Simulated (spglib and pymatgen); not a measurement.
**In₃SnI₅ in P2₁/c**

Space group P2₁/c (No. 14); a = 8.9936 Å, b = 9.0256 Å, c = 19.0654 Å, α = 90.00°, β = 113.47°, γ = 90.00°

```
atom  site  symmetry       x       y       z
----  ----  --------  ------  ------  ------
In      4e         1  0.0689  0.7813  0.0245
In      4e         1  0.1084  0.1908  0.2456
In      4e         1  0.3940  0.4660  0.2505
Sn      4e         1  0.6088  0.3237  0.0869
I       4e         1  0.2388  0.8327  0.2402
I       4e         1  0.7989  0.0296  0.1052
I       4e         1  0.3191  0.1666  0.1136
I       4e         1  0.5362  0.1492  0.3925
I       4e         1  0.0618  0.9875  0.3979
```

Question: Do the factor-group analysis of the Γ-point phonons.

Answer: Point group 2/m, 36 atoms in the primitive cell, 108 modes. Γ = 27Ag + 27Bg + 27Au + 27Bu. Acoustic: Au + 2Bu. IR active: 26Au + 25Bu. Raman active: 27Ag + 27Bg. Silent: none. (Labels as in phonopy's character tables, standard setting.)

Structure: Materials Project mp-568522, relaxed with DFT. (spglib and pymatgen; tolerance 0.01 Å.)
